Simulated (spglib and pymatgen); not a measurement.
```cif
data_Ce4O36Ta12
_chemical_formula_sum 'Ce4 Ta12 O36'
_space_group_name_H-M_alt 'C2/m'
_space_group_IT_number 12
_space_group_name_Hall '-C 2y'
_cell_length_a 12.46093
_cell_length_b 7.64558
_cell_length_c 6.59275
_cell_angle_alpha 90.000
_cell_angle_beta 93.612
_cell_angle_gamma 90.000
loop_
_atom_site_label
_atom_site_type_symbol
_atom_site_symmetry_multiplicity
_atom_site_Wyckoff_symbol
_atom_site_fract_x
_atom_site_fract_y
_atom_site_fract_z
_atom_site_occupancy
Ce1 Ce 4 i 0.26040 0.00000 0.45240 1
Ta1 Ta 8 j 0.03220 0.25110 0.26230 1
Ta2 Ta 4 e 0.25000 0.25000 0.00000 1
O1 O 8 j 0.20580 0.28450 0.27750 1
O2 O 8 j 0.40830 0.28260 0.04810 1
O3 O 8 j 0.09130 0.26970 0.56570 1
O4 O 4 i 0.06710 0.00000 0.29550 1
O5 O 4 i 0.03820 0.50000 0.22600 1
O6 O 4 i 0.26850 0.00000 0.07500 1
```

**Question.** Treat the ions as point charges Ce +3, Ta +5, O -2: what are the Madelung potentials and the lattice sum per formula unit?

**Answer.** Ewald energy -659.91 eV per CeTa3O9 (-63672 kJ/mol). Potentials: Ce (4i) -30.78 V, Ta (8j) -52.36 V, Ta (4e) -52.18 V, O (8j at 0.206, 0.284, 0.277) 23.98 V, O (8j at 0.408, 0.283, 0.048) 25.94 V, O (8j at 0.091, 0.270, 0.566) 23.06 V, O (4i at 0.067, 0.000, 0.295) 25.33 V, O (4i at 0.038, 0.500, 0.226) 25.02 V, O (4i at 0.268, 0.000, 0.075) 25.17 V (zero of potential: the cell average). This is the point-charge term alone, without repulsion, polarisation or covalency.

The structure is the DFT-relaxed one (GGA, GGA+U or r2SCAN) of Materials Project entry mp-505070. (spglib and pymatgen; tolerance 0.01 Å.)
